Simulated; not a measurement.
A self-consistent single point of a (001) slab of ScBr3 (parent structure as set up here; 4 atoms in the cell) with the program

Level of theory: LDA (PW92), default PAW files made with PBE (plane waves).

Input as run:

Input for the program:
```yaml
crystal:
  lattice:
    - [5.098988, 0.000000, 0.000000]
    - [0.000000, 5.098988, 0.000000]
    - [0.000000, 0.000000, 12.549500]
  atoms:
    - { symbol: Sc, position: [-0.000407, 0.008912, 0.603636] }
    - { symbol: Br, position: [0.492863, -0.006511, 0.597708] }
    - { symbol: Br, position: [0.000392, -0.003424, 0.397470] }
    - { symbol: Br, position: [0.007152, 0.501023, 0.604342] }
basis:
  ecutwfc: 420.0 eV
kpoints:
  mp_grid: { grid: [4, 4, 1] }
hamiltonian:
  xc: lda
  pseudopotentials: { kind: paw }
efield:
  axis: 3
  dipole_correction: true
scf:
  occupations: { method: methfessel_paxton, width: 0.1 eV }
output:
  forces: true
  eigenvalues: true
```

Output, abridged:

```
WARN dft: RAYON_NUM_THREADS=1 ignored (pool sized by the plan → 1); use --threads N
Pseudopotentials: kind: paw
Pseudopotential: Sc, paw, valence charge 11
Pseudopotential: Br, paw, valence charge 7
Crystal: 4 atoms, lattice volume = 326.283 Å³
Basis set: ecut = 420 eV, 6337 PW (Γ)
Bands: 20, of which v1, the nominal top of the filled ones, is band 16 counted from 1 (15 counted from 0)
Symmetry: 1 space group operations
Space group: P1 (ITA 1), of the structure as read, at distance tolerance 6.9e-5 Å
k-points: 10 of 16 (time reversal used)
PAW frozen core: Sc, regenerated for the run's functional, and the local potential with it
PAW frozen core: Br, regenerated for the run's functional, and the local potential with it
Initial density: superposition of atomic densities (neutral atoms: chi_scale 0, normalization atom), corrected by the library's trained network
Initial wavefunctions: pseudopotential atomic-orbital guess
Eigensolver: davidson
Functional: x = slater, c = lda
SCF iter   1: F=—  HF=-10175.645543 eV  |F-HF|=—  |Δ(HF+E_count)|=         —  Δρ=4.79e-3  dr2=2.96e-1  ethr=1.77e-3  p=0.479 e·Å  D=2.65e-1 V/Å  ΔV_dip=-3.33 eV  dr2_dipole=1.01e-1  V_vac-E_F(+/−)=3.93/7.25 eV  ⟨swp⟩=7.6  Hψ=1209  notcnv=0
all-band conjugate gradients solve this SCF's bands
efield: sawtooth ramp at fractional position 0.9509 (placed from the atoms, in the widest stretch of the axis that holds none …
preconditioner: auto → Resta (q_TF=auto, 1.853 Å⁻¹)
SCF iter   2: F=—  HF=-10175.653524 eV  |F-HF|=—  |Δ(HF+E_count)|=   7.98e-3  S|Δr|=    0.00e0  Δρ=5.76e-3  dr2=2.87e-1  ethr=9.26e-4  p=0.345 e·Å  D=1.91e-1 V/Å  ΔV_dip=-2.40 eV  dr2_dipole=4.82e-2  V_vac-E_F(+/−)=4.34/6.74 eV  ⟨swp⟩=2.0  Hψ=358  notcnv=0
SCF iter   3: F=—  HF=-10175.603482 eV  |F-HF|=—  |Δ(HF+E_count)|=   5.00e-2  S|Δr|=    0.00e0  Δρ=1.47e-3  dr2=6.29e-3  ethr=8.98e-4  p=0.395 e·Å  D=2.19e-1 V/Å  ΔV_dip=-2.75 eV  dr2_dipole=5.10e-5  V_vac-E_F(+/−)=4.23/6.98 eV  ⟨swp⟩=2.0  Hψ=279  notcnv=0
SCF iter   4: F=—  HF=-10175.604266 eV  |F-HF|=—  |Δ(HF+E_count)|=   7.85e-4  S|Δr|=    0.00e0  Δρ=7.28e-4  dr2=5.85e-3  ethr=1.97e-5  p=0.386 e·Å  D=2.14e-1 V/Å  ΔV_dip=-2.69 eV  dr2_dipole=1.66e-3  V_vac-E_F(+/−)=4.33/7.01 eV  ⟨swp⟩=2.0  Hψ=443  notcnv=0
SCF iter   5: F=—  HF=-10175.603414 eV  |F-HF|=—  |Δ(HF+E_count)|=   8.52e-4  S|Δr|=    0.00e0  Δρ=7.63e-5  dr2=5.20e-5  ethr=1.83e-5  p=0.375 e·Å  D=2.08e-1 V/Å  ΔV_dip=-2.61 eV  dr2_dipole=1.84e-6  V_vac-E_F(+/−)=4.38/6.99 eV  ⟨swp⟩=2.0  Hψ=233  notcnv=0
SCF iter   6: F=—  HF=-10175.603555 eV  |F-HF|=—  |Δ(HF+E_count)|=   1.41e-4  S|Δr|=    0.00e0  Δρ=7.17e-5  dr2=5.17e-5  ethr=1.63e-7  p=0.372 e·Å  D=2.06e-1 V/Å  ΔV_dip=-2.59 eV  dr2_dipole=6.66e-6  V_vac-E_F(+/−)=4.40/7.00 eV  ⟨swp⟩=2.0  Hψ=300  notcnv=0
SCF iter   7: F=—  HF=-10175.603554 eV  |F-HF|=—  |Δ(HF+E_count)|=   1.01e-6  S|Δr|=    0.00e0  Δρ=3.31e-5  dr2=1.04e-5  ethr=1.62e-7  p=0.373 e·Å  D=2.07e-1 V/Å  ΔV_dip=-2.59 eV  dr2_dipole=2.32e-6  V_vac-E_F(+/−)=4.41/7.00 eV  ⟨swp⟩=2.2  Hψ=292  notcnv=0
SCF iter   8: F=—  HF=-10175.603553 eV  |F-HF|=—  |Δ(HF+E_count)|=   1.34e-6  S|Δr|=    0.00e0  Δρ=9.92e-6  dr2=8.92e-7  ethr=3.24e-8  p=0.372 e·Å  D=2.06e-1 V/Å  ΔV_dip=-2.59 eV  dr2_dipole=2.07e-7  V_vac-E_F(+/−)=4.41/7.00 eV  ⟨swp⟩=1.6  Hψ=206  notcnv=0
SCF iter   9: F=-10175.603553 eV  HF=-10175.603553 eV  |F-HF|=3.64e-10  |Δ(HF+E_count)|=   1.11e-7  S|Δr|=    0.00e0  Δρ=6.07e-7  dr2=1.99e-9  ethr=3.13e-10  p=0.372 e·Å  D=2.06e-1 V/Å  ΔV_dip=-2.59 eV  dr2_dipole=1.55e-12  V_vac-E_F(+/−)=4.41/7.00 [...]
WARN: efield: at this solve's end the planar-averaged density reaches 1.16e-4 e/Å³ inside the ramp window [0.8712, 0.1306] (bound 1e-5 e/Å³) …
SCF 1 converged in 9 iterations: F = -10175.603553 eV  dr2 = 1.99e-9
SCF converged after 9 iterations
Stability not checked (fill_not_monotonic)
Free energy (F): -10175.603553 eV
Harris-Foulkes:  -10175.603553 eV  (|F-HF|=3.64e-10)
Internal energy: -10175.603553 eV  (E = F + TS)
E sigma→0 (E₀):  -10175.603553 eV
Fermi energy:    -2.355383 eV
Step filling:    the computed levels leave a gap of 1.5131 eV = 15.1 smearing widths
Dipole field:    D = 0.206415 V/Å  (p = 0.372198 e·Å, saw-weighted, corrected)
Work function:   Φ+ = withheld (plateau slope 1.3e-2 eV/Å)   Φ− = 6.9991 eV
Levels:          The Fermi level and band energies are counted from a zero that moves with the ramp; work functions are not
Vacuum region:   at the solve's end the planar-averaged density reaches 1.16e-4 e/Å³ inside the ramp window [0.8712, 0.1306] (bound 1e-5 e/Å³)
--- Per-component energies (eV) ---
  E_band       = -481.985280
  E_kinetic    = 663.053123
  E_local      = -5521.559238  (includes V_loc(G=0)·N_el)
  E_nonlocal   = 300.249586
  E_hartree    = 2338.203637
  E_xc         = -886.695882
  E_vxc        = -442.900789  (∫ρ·V_xc dr)
  E_paw        = -7391.464872  (= ΣΔE_a)
  E_vpaw       = -152.631156  (= ΣTr[D̂ρ^β])
  E_aug_tail   = 0.000010  (compensation charges beyond the density's cutoff)
  E_efield     = 0.038414  (sawtooth field / dipole correction)
  E_vefield    = -4.605705  (∫n·V_field dr)
  E_ewald      = 321.647213
  E_core_change = 0.924457  (= ΣΔE_core)
  E_smearing   = 0.000000  (= −TS)
  E_closure    = 0.000000  (closes the sum)
  Σ components = -10175.603553   (vs F -10175.603553, Δ=0.00e0)
--- Forces (eV/Å), atoms counted from 1 ---
  atom   1  Sc    -0.22458328    -0.21692328    -2.72909926
  atom   2  Br     0.35875034     0.00180394     0.54683325
  atom   3  Br    -0.04529246     0.06185384     1.65503781
  atom   4  Br    -0.08886427     0.15323792     0.52671277
  max |Σ_I F_I| component: 5.15e-4 eV/Å
--- Band table (eV; the first three rows and the last of 10) ---
  k-point 0: bands = ["-52.0970", "-31.0614", "-31.0568", "-30.9356", "-17.8054", "-17.2652", "-15.5698", "-6.5157", "-6.4948", "-5.7121", "-4.6683", "-4.3877", "-4.3437", "-4.2225", "-3.3930", "-3.3490", "-1.6022", "-0.9151", "-0.9053", "-0.5005"]
  k-point 1: bands = ["-52.0970", "-31.0675", "-31.0566", "-30.9354", "-17.6800", "-17.2853", "-15.5685", "-6.9664", "-6.3549", "-5.6900", "-5.0078", "-4.9336", "-4.8107", "-4.1945", "-3.3367", "-3.2301", "-0.9701", "-0.8749", "-0.6234", "-0.2712"]
  k-point 2: bands = ["-52.0970", "-31.0736", "-31.0565", "-30.9353", "-17.5186", "-17.3371", "-15.5679", "-7.4132", "-6.1012", "-5.6697", "-5.4537", "-5.2548", "-5.1182", "-4.1818", "-3.3228", "-3.1760", "-0.8959", "-0.3268", "-0.3111", "-0.0435"]
  k-point 9: bands = ["-52.0970", "-31.0732", "-31.0684", "-30.9350", "-17.3267", "-17.2789", "-15.5743", "-8.0379", "-6.6970", "-6.6865", "-5.6184", "-5.6016", "-4.3291", "-3.6048", "-3.1729", "-3.1215", "-0.2367", "-0.0533", "-0.0300", "0.0729"]
```

The run converged in 9 iterations.

The starting cell was generated: these elements placed on a structure prototype, without a prior relaxation; it need not be a known phase or ordering of this composition. The slab is cut from that crystal, and its faces are unrelaxed. Its atoms were displaced at random. Spin polarisation is off, though cut faces can carry moments; a gap of a slab can lie between surface states. Forces in this geometry exceed 1 eV/Å.
